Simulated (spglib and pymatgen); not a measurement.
## Ho$_{2}$Ga$_{8}$Fe in P4/mmm

```cif
data_FeGa8Ho2
_chemical_formula_sum 'Ho2 Ga8 Fe1'
_space_group_name_H-M_alt 'P4/mmm'
_space_group_IT_number 123
_space_group_name_Hall '-P 4 2'
_cell_length_a 4.24593
_cell_length_b 4.24593
_cell_length_c 11.06580
_cell_angle_alpha 90.000
_cell_angle_beta 90.000
_cell_angle_gamma 90.000
loop_
_atom_site_label
_atom_site_type_symbol
_atom_site_symmetry_multiplicity
_atom_site_Wyckoff_symbol
_atom_site_fract_x
_atom_site_fract_y
_atom_site_fract_z
_atom_site_occupancy
Ho1 Ho 2 g 0.00000 0.00000 0.30498 1
Ga1 Ga 2 e 0.00000 0.50000 0.50000 1
Ga2 Ga 2 h 0.50000 0.50000 0.30015 1
Ga3 Ga 4 i 0.00000 0.50000 0.11497 1
Fe1 Fe 1 a 0.00000 0.00000 0.00000 1
```

### Question
What layers does a cut along (110) meet, and what is the surface unit cell?

### Answer
Surface mesh 6.005 Å × 11.066 Å, angle 90.0°, area 66.45 Å². The stacking repeats (up to a lateral shift) every 3.002 Å. Layers (atoms within 0.1 Å grouped), per mesh:

```json
[
 {"layer": "1", "height (Å)": "0.00", "atoms": "Ga6", "gap to next (Å)": "1.50"},
 {"layer": "2", "height (Å)": "1.50", "atoms": "Fe Ho2 Ga2", "gap to next (Å)": "1.50"}
]
```

The structure is the DFT-relaxed one (GGA, GGA+U or r2SCAN) of Materials Project entry mp-1102211. (spglib and pymatgen; tolerance 0.01 Å.)
